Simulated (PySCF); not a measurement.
PySCF input file for BeF, SMILES [Be+][F], charge +1, PBE0/pcJ-2. The structure is a stationary point at PBE0-D3(BJ)/def2-TZVPD. The multiplicity is an assumed one; other spin states were not compared.

```python
import numpy as np
from pyscf import gto, scf, dft
from pyscf.prop.ssc import rks as ssc

mol = gto.M(
    atom='''
    Be    0.00000000    0.00000000   -0.91231024
    F     0.00000000    0.00000000    0.40547122
    ''',
    basis='pcJ-2',
    charge=1,
    spin=0,
    max_memory=1600,
    verbose=3,
)
mf = dft.RKS(mol, xc='pbe0')
mf.grids.level = 3
mf.conv_tol = 1e-10
mf.max_cycle = 100
mf.kernel()
j = ssc.SSC(mf)
j.with_fcsd = True
j.max_cycle_cphf = 80
j.conv_tol = 1e-7
e11 = j.kernel()
```

Log of the run:

```
converged SCF energy = -114.202091030656
Reduced spin-spin coupling constant K (Hz)
               #0        #1
        0 Be   0.00000
        1 F   11.70858   0.00000
Spin-spin coupling constant J (Hz)
               #0        #1
        0 Be   0.00000
        1 F  -48.32202   0.00000
```

The run converged.

Cost: very roughly 2.5 core-seconds.
